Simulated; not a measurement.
Input (HF/def2-TZVP):

Input for the program:
```yaml
crystal:
  periodic: [false, false, false]
  atoms:
    - {symbol: B, position_ang: [0.01974253, 0.02974738, -1.71195328]}
    - {symbol: Na, position_ang: [-0.01462358, -0.02203431, 1.26806862]}
    - {symbol: H, position_ang: [1.21694813, 0.03048893, -1.78254692]}
    - {symbol: H, position_ang: [-0.57698069, 1.06745601, -1.78521617]}
    - {symbol: H, position_ang: [-0.57782073, -1.00430438, -1.82122535]}
basis:
  gaussian:
    orbitals: def2-TZVP
hamiltonian:
  xc: {name: HF}
total_charge: -1
relax: {f_tol: 0.003, max_steps: 100}
```

End of the output:

```
relax step  12: F+E_penalty+E_count = -5122.45468362 eV  Δ(F+E_penalty+E_count) = -4.758e-6 eV  max|allowed force component| = 1.130e-3 eV/Å  Δτ_max = 0.0049 Å  (26 SCF iters, accepted)
integrals: 0.01 GiB planned
677 factors; their error is unknown
mean field: 0.11 GiB planned
mean field evaluation 96: about -5122.4547 eV, gradient 2.8e-4 eV
mean field -5122.45468362 eV, -188.2467374986 hartree, gradient 1.4e-5 eV, S^2 0.000000; 1 other end points of the search recorded, 0 dependent functions left out
the calculation of the forces begins
reference -5122.45468362 eV, -188.2467374986 hartree; 10, 10 occupied and 71, 71 virtual orbitals, 677 factors
Total energy: -5122.45468362 eV, -188.2467374986 hartree
Atom 0 at     0.023861     0.035953    -2.069075 Å, force     0.000011     0.000016    -0.000943 eV/Å
Atom 1 at    -0.029290    -0.044133     2.539856 Å, force     0.000000     0.000000    -0.000028 eV/Å
Atom 2 at     1.212962     0.035791    -2.087522 Å, force     0.001130    -0.000006     0.000337 eV/Å
Atom 3 at    -0.569716     1.066255    -2.090174 Å, force    -0.000570     0.000976     0.000334 eV/Å
Atom 4 at    -0.570551    -0.992512    -2.125958 Å, force    -0.000571    -0.000987     0.000300 eV/Å
Dipole moment:     0.019051     0.028705    -1.651948 e Å
```

It need not be the lowest isomer of its formula.
